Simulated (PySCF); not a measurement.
Lewis adducts of B(F)3. Isolated molecules, 0 K electronic values unless said otherwise. One relaxed conformer stands for each flexible species; it need not be the lowest. Strings in code marks are SMILES.

The four lowest singlet excitations (Tamm–Dancoff). Level of theory: PySCF with PBE-D3(BJ)/def2-TZVP // PBE-D3(BJ)/def2-SVP. Excitations are Tamm–Dancoff values on a coarser integration grid. The basis has no diffuse functions, so Rydberg states are missing or too high.

| state | energy (eV) | wavelength (nm) | oscillator strength |
|---|---|---|---|
| S1 | 7.04 | 176 | 0.000 |
| S2 | 7.61 | 163 | 0.092 |
| S3 | 7.67 | 162 | 0.000 |
| S4 | 7.67 | 162 | 0.000 |

### Question
Say which member gives these states.
A) [B(F)3(N(CH3)3)]
B) [B(F)3(NH3)]
C) [B(F)3(O(CH3)2)]
D) [B(F)3(H2O)]

### Answer
B, [B(F)3(NH3)]
